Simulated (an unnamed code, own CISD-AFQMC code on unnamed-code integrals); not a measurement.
HAlF, SMILES `[F][AlH-]` (lower singlet) (charge -1, multiplicity 1). This singlet lies 1.08 eV below the relaxed triplet at the level composite: frozen-core CCSD(T) with HF/aug-cc-pVQZ and the correlation energy extrapolated as X^-3 from aug-cc-pVTZ and aug-cc-pVQZ, plus CCSDT(Q) minus CCSD(T) in aug-cc-pVDZ // B3LYP-D3(BJ)/def2-TZVPD (unnamed code).

Cartesian coordinates (Å):
SMILES: [AlH-][F]
```xyz
3

F      1.3272    -0.3193     0.0000
Al    -0.0442     0.7557     0.0000
H     -1.2830    -0.4365     0.0000
```
Charge -1, spin multiplicity 1.

Frozen-core energies in aug-cc-pVDZ from the unnamed code at a geometry from B3LYP-D3(BJ)/def2-TZVPD; the HF reference has <S^2> = 0.00 (restricted, and unstable towards unrestricted orbitals) and the T1 diagnostic is 0.018.

| level | energy (Ha) |
|---|---|
| HF | -341.99988 |
| MP2 | -342.28515 |
| CCSD | -342.30423 |

Q: Estimate the energies of CCSD(T), CCSDT, phaseless AFQMC, CISD trial (own CISD-AFQMC code on the unnamed code integrals; ±0.30 mHa) and CCSDT(Q), and give each level's difference from CCSDT(Q).

A: 
| level | energy (Ha) | difference from CCSDT(Q) (mHa) |
|---|---|---|
| MP2 | -342.28515 | 27.70 |
| CCSD | -342.30423 | 8.63 |
| CCSD(T) | -342.31166 | 1.19 |
| CCSDT | -342.31234 | 0.51 |
| phaseless AFQMC, CISD trial (own CISD-AFQMC code on the unnamed code integrals; ±0.30 mHa) | -342.31241 | 0.44 |
| CCSDT(Q) | -342.31285 | 0.00 |
